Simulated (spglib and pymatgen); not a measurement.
## Li$_{3}$As structure problem

```cif
data_As6Li18
_chemical_formula_sum 'Li18 As6'
_space_group_name_H-M_alt 'P-3c1'
_space_group_IT_number 165
_space_group_name_Hall '-P 3 2"c'
_cell_length_a 7.49901
_cell_length_b 7.49901
_cell_length_c 7.46514
_cell_angle_alpha 90.000
_cell_angle_beta 90.000
_cell_angle_gamma 120.000
loop_
_atom_site_label
_atom_site_type_symbol
_atom_site_symmetry_multiplicity
_atom_site_Wyckoff_symbol
_atom_site_fract_x
_atom_site_fract_y
_atom_site_fract_z
_atom_site_occupancy
Li1 Li 2 b 0.00000 0.00000 0.00000 1
Li2 Li 4 d 0.33333 0.66667 0.21270 1
Li3 Li 12 g 0.35423 0.33029 0.08821 1
As1 As 6 f 0.32464 0.32464 0.75000 1
```

Problem. Which lines does a powder of this crystal give with Cu Kα radiation (λ = 1.54184 Å)?

Solution. Simulated powder pattern, Cu Kα, λ = 1.54184 Å (kinematic, ideal powder, no thermal factors, no anomalous dispersion; the 30 strongest lines at most, above 1 %, up to 2θ = 90°):

| 2θ (°) | I/Imax (%) | hkl |
|---|---|---|
| 23.73 | 26 | (1 1 -2 0) |
| 23.84 | 31 | (0002) |
| 26.60 | 100 | (1 1 -2 1) |
| 33.89 | 17 | (1 1 -2 2) |
| 41.72 | 32 | (3 0 -3 0) |
| 43.66 | 38 | (1 1 -2 3) |
| 48.56 | 3.5 | (2 2 -4 0) |
| 48.62 | 26 | (3 0 -3 2)+(0 3 -3 2) |
| 48.80 | 4.5 | (0004) |
| 50.17 | 17 | (2 2 -4 1) |
| 54.80 | 4.1 | (2 2 -4 2) |
| 54.96 | 3.4 | (1 1 -2 4) |
| 61.98 | 13 | (2 2 -4 3) |
| 65.91 | 2.7 | (4 1 -5 0) |
| 66.10 | 11 | (0 3 -3 4)+(3 0 -3 4) |
| 67.24 | 14 | (1 4 -5 1)+(4 1 -5 1) |
| 67.53 | 7.3 | (1 1 -2 5) |
| 71.16 | 3.7 | (4 1 -5 2)+(1 4 -5 2) |
| 71.30 | 1.5 | (2 2 -4 4) |
| 76.17 | 5.0 | (3 3 -6 0) |
| 76.58 | 1.5 | (0006) |
| 77.51 | 13 | (1 4 -5 3)+(4 1 -5 3) |
| 81.16 | 5.7 | (3 3 -6 2) |
| 81.51 | 2.1 | (1 1 -2 6) |
| 82.61 | 4.1 | (2 2 -4 5) |
| 86.16 | 1.9 | (1 4 -5 4)+(4 1 -5 4) |

Coordinates from mp-1191653 of the Materials Project (computed, not measured). Worked out with spglib and pymatgen to 0.01 Å.
